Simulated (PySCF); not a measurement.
Gas-phase reaction: SnI2 + 2 H = SnH2 + I2

Method: PySCF energies plus ideal-gas RRHO corrections (1 bar). † marks an energy on the PBE0/def2-TZVP geometry and frequencies. CCSD(T) freezes the core. Open shells (unrestricted): H (multiplicity 2); the rest are closed-shell singlets. I, Sn: scalar-relativistic def2 core potential, no spin-orbit coupling. SnH2: computed as isolated molecules; such fragments, hydroxides, amides, oligomers or adducts are transient or little studied in the gas. CCSD(T) isn't extrapolated to the basis-set limit.

```json
[
 {"level": "CCSD(T)/def2-SVP†", "ΔH°(298 K), kJ": "(withheld)"},
 {"level": "HF/def2-TZVP†", "ΔH°(298 K), kJ": "(withheld)"},
 {"level": "M06-2X/def2-TZVP†", "ΔH°(298 K), kJ": "-100"},
 {"level": "PBE/def2-TZVP†", "ΔH°(298 K), kJ": "(withheld)"},
 {"level": "PBE0/def2-SVP†", "ΔH°(298 K), kJ": "-91"},
 {"level": "LDA/def2-TZVP†", "ΔH°(298 K), kJ": "-136"},
 {"level": "ωB97X-V/def2-TZVP†", "ΔH°(298 K), kJ": "-128"}
]
```

Task: Complete the blanks.

Result: 
- CCSD(T)/def2-SVP†, ΔH°(298 K), kJ: -106
- HF/def2-TZVP†, ΔH°(298 K), kJ: -33
- PBE/def2-TZVP†, ΔH°(298 K), kJ: -103
